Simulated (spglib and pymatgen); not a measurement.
Simulated powder pattern, Co Kα, λ = 1.79026 Å (kinematic, ideal powder, no thermal factors, no anomalous dispersion; the 14 strongest lines at most, above 1 %, up to 2θ = 90°):

| 2θ (°) | I/Imax (%) |
|---|---|
| 14.72 | 37 |
| 24.66 | 31 |
| 29.68 | 30 |
| 34.25 | 64 |
| 35.72 | 33 |
| 37.41 | 80 |
| 37.51 | 45 |
| 41.13 | 100 |
| 42.55 | 49 |
| 42.73 | 51 |
| 46.03 | 50 |
| 51.60 | 30 |
| 51.76 | 26 |
| 57.46 | 34 |

**Question.** Pick the candidate that matches the pattern.
A. Ce2ScSi2, P4/mbm (No. 127), a = b = 7.2759 Å, c = 4.3522 Å, α = β = γ = 90.00°
B. Hf5ScSi4, P4/m (No. 83), a = b = 7.0276 Å, c = 3.7113 Å, α = β = γ = 90.00°
C. Hf3ScSi4, Pm (No. 6), a = 5.2609 Å, b = 3.7242 Å, c = 6.9894 Å, α = γ = 90.00°, β = 90.35°
D. Hf2Si4Mo3, Pnma (No. 62), a = 6.5458 Å, b = 12.5210 Å, c = 6.7376 Å, α = β = γ = 90.00°

**Answer.** C, Hf3ScSi4, Pm (No. 6), a = 5.2609 Å, b = 3.7242 Å, c = 6.9894 Å, α = γ = 90.00°, β = 90.35°

Other candidates: Hf2Si4Mo3, DFT-relaxed, Materials Project mp-1212445; Ce2ScSi2, DFT-relaxed, Materials Project mp-1205723; Hf5ScSi4, DFT-relaxed, Materials Project mp-1224366.

Structure: Materials Project mp-1224346, relaxed with DFT. Analysis: spglib and pymatgen, 0.01 Å.
